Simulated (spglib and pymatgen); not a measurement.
Te$_{4}$Pt$_{3}$: one structure

```cif
data_Pt9Te12
_chemical_formula_sum 'Te12 Pt9'
_space_group_name_H-M_alt 'R-3m :H'
_space_group_IT_number 166
_space_group_name_Hall '-R 3 2"'
_cell_length_a 4.00455
_cell_length_b 4.00455
_cell_length_c 36.93998
_cell_angle_alpha 90.000
_cell_angle_beta 90.000
_cell_angle_gamma 120.000
loop_
_atom_site_label
_atom_site_type_symbol
_atom_site_symmetry_multiplicity
_atom_site_Wyckoff_symbol
_atom_site_fract_x
_atom_site_fract_y
_atom_site_fract_z
_atom_site_occupancy
Te1 Te 6 c 0.00000 0.00000 0.05280 1
Te2 Te 6 c 0.00000 0.00000 0.20407 1
Pt1 Pt 6 c 0.00000 0.00000 0.35324 1
Pt2 Pt 3 b 0.00000 0.00000 0.50000 1
```

Problem. Which lines does a powder of this crystal give with neutron radiation (λ = 1.5401 Å)?

Solution. Simulated powder pattern, neutron, λ = 1.5401 Å (kinematic, ideal powder, no thermal factors, coherent scattering alone; the 30 strongest lines at most, above 1 %, up to 2θ = 90°):

```json
[
 {"2θ (°)": "7.17", "I/Imax (%)": "8.7", "hkl": "(0003)"},
 {"2θ (°)": "14.37", "I/Imax (%)": "29", "hkl": "(0006)"},
 {"2θ (°)": "21.63", "I/Imax (%)": "1.4", "hkl": "(0009)"},
 {"2θ (°)": "25.77", "I/Imax (%)": "3.1", "hkl": "(1 0 -1 1)"},
 {"2θ (°)": "30.82", "I/Imax (%)": "100", "hkl": "(1 0 -1 7)"},
 {"2θ (°)": "35.46", "I/Imax (%)": "3.1", "hkl": "(1 0 -1 10)"},
 {"2θ (°)": "41.02", "I/Imax (%)": "37", "hkl": "(1 0 -1 13)"},
 {"2θ (°)": "43.03", "I/Imax (%)": "29", "hkl": "(0 1 -1 14)"},
 {"2θ (°)": "45.24", "I/Imax (%)": "61", "hkl": "(1 1 -2 0)"},
 {"2θ (°)": "45.86", "I/Imax (%)": "1.5", "hkl": "(1 1 -2 3)"},
 {"2θ (°)": "47.71", "I/Imax (%)": "18", "hkl": "(1 1 -2 6)"},
 {"2θ (°)": "50.67", "I/Imax (%)": "1.7", "hkl": "(1 1 -2 9)"},
 {"2θ (°)": "51.92", "I/Imax (%)": "2.4", "hkl": "(0 0 0 21)"},
 {"2θ (°)": "54.62", "I/Imax (%)": "2.0", "hkl": "(1 1 -2 12)"},
 {"2θ (°)": "55.74", "I/Imax (%)": "35", "hkl": "(0 2 -2 7)"},
 {"2θ (°)": "56.38", "I/Imax (%)": "37", "hkl": "(0 1 -1 20)"},
 {"2θ (°)": "62.70", "I/Imax (%)": "18", "hkl": "(0 2 -2 13)"},
 {"2θ (°)": "64.20", "I/Imax (%)": "15", "hkl": "(2 0 -2 14)"},
 {"2θ (°)": "68.51", "I/Imax (%)": "9.9", "hkl": "(0 0 0 27)"},
 {"2θ (°)": "71.28", "I/Imax (%)": "8.9", "hkl": "(1 1 -2 21)"},
 {"2θ (°)": "74.50", "I/Imax (%)": "47", "hkl": "(2 1 -3 7)"},
 {"2θ (°)": "75.05", "I/Imax (%)": "24", "hkl": "(2 0 -2 20)"},
 {"2θ (°)": "77.12", "I/Imax (%)": "1.8", "hkl": "(2 1 -3 10)"},
 {"2θ (°)": "80.63", "I/Imax (%)": "26", "hkl": "(2 1 -3 13)"},
 {"2θ (°)": "81.99", "I/Imax (%)": "22", "hkl": "(1 2 -3 14)"},
 {"2θ (°)": "83.54", "I/Imax (%)": "25", "hkl": "(3 0 -3 0)"},
 {"2θ (°)": "85.34", "I/Imax (%)": "7.9", "hkl": "(3 0 -3 6)+(0 3 -3 6)"},
 {"2θ (°)": "85.95", "I/Imax (%)": "46", "hkl": "(1 1 -2 27)"},
 {"2θ (°)": "86.93", "I/Imax (%)": "1.4", "hkl": "(0 0 0 33)"},
 {"2θ (°)": "89.35", "I/Imax (%)": "1.4", "hkl": "(0 1 -1 32)"}
]
```

Coordinates from mp-8628 of the Materials Project (computed, not measured). Worked out with spglib and pymatgen to 0.01 Å.
